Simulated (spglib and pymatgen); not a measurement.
The cell below is in an arbitrary setting: basis, origin, orientation and order of atoms are not standard.

```
ErInPd
1.0
    5.77772    -4.43302     2.38417
    1.71868     8.29140    -1.06247
   -1.44297    -6.24446     4.20030
Er In Pd
3 3 3
Direct
  0.45447   0.66291   0.91573
  0.86103   0.66291   0.10261
  0.26759   0.66291   0.50917
  0.12299   0.16291   0.74721
  0.59907   0.16291   0.00917
  0.86103   0.16291   0.27113
  0.19436   0.16291   0.34250
  0.86103   0.66291   0.50917
  0.52770   0.16291   0.67583
```

### Question
Reduce this cell to its standard setting and name the space group.

### Answer
Hexagonal, point group -6m2, Pearson symbol hP9; the primitive cell holds 9 atoms. Sites, in one of the equivalent choices of origin:

Space group P-62m (No. 189); a = 7.663 Å, b = 7.663 Å, c = 3.757 Å, α = 90.00°, β = 90.00°, γ = 120.00°

```json
[
 {"atom": "Er", "site": "3g", "symmetry": "m2m", "x": "0.5934", "y": "0.5934", "z": "0.5000"},
 {"atom": "In", "site": "3f", "symmetry": "m2m", "x": "0.2620", "y": "0.2620", "z": "0.0000"},
 {"atom": "Pd", "site": "1b", "symmetry": "-62m", "x": "0.0000", "y": "0.0000", "z": "0.5000"},
 {"atom": "Pd", "site": "2c", "symmetry": "-6..", "x": "0.3333", "y": "0.6667", "z": "0.0000"}
]
```

Coordinates from mp-4508 of the Materials Project (computed, not measured). Analysis: spglib and pymatgen, 0.01 Å.
